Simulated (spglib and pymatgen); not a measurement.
## Gd(NiAs)2 structure problem

```cif
data_As4Gd2Ni4
_chemical_formula_sum 'Gd2 Ni4 As4'
_space_group_name_H-M_alt 'I4/mmm'
_space_group_IT_number 139
_space_group_name_Hall '-I 4 2'
_cell_length_a 4.03124
_cell_length_b 4.03124
_cell_length_c 9.90467
_cell_angle_alpha 90.000
_cell_angle_beta 90.000
_cell_angle_gamma 90.000
loop_
_atom_site_label
_atom_site_type_symbol
_atom_site_symmetry_multiplicity
_atom_site_Wyckoff_symbol
_atom_site_fract_x
_atom_site_fract_y
_atom_site_fract_z
_atom_site_occupancy
Gd1 Gd 2 a 0.00000 0.00000 0.00000 1
Ni1 Ni 4 d 0.00000 0.50000 0.25000 1
As1 As 4 e 0.00000 0.00000 0.36936 1
```

Question: Which lines does a powder of this crystal give with Cu Kα radiation (λ = 1.54184 Å)?

Answer: Simulated powder pattern, Cu Kα, λ = 1.54184 Å (kinematic, ideal powder, no thermal factors, no anomalous dispersion; the 30 strongest lines at most, above 1 %, up to 2θ = 90°):

```tsv
2θ (°)	d (Å)	I/Imax (%)	hkl
23.83	3.734	8.0	(101)
31.38	2.851	28	(110)
35.13	2.554	100	(103)
36.28	2.476	5.3	(004)
36.37	2.471	91	(112)
44.97	2.016	63	(200)
48.71	1.869	8.2	(114)
51.39	1.778	26	(105)
51.53	1.774	2.3	(211)
58.32	1.582	46	(213)
59.10	1.563	4.8	(204)
65.32	1.429	21	(116)
65.49	1.425	20	(220)
70.65	1.333	20	(215)
74.42	1.275	5.2	(310)
76.55	1.245	10	(303)
77.02	1.238	6.0	(008)
77.23	1.235	2.1	(224)
77.28	1.235	19	(312)
85.51	1.136	3.5	(118)
85.72	1.133	2.6	(314)
87.78	1.112	5.9	(305)
```

Coordinates from mp-582433 of the Materials Project (computed, not measured). By spglib and pymatgen, symprec 0.01 Å.
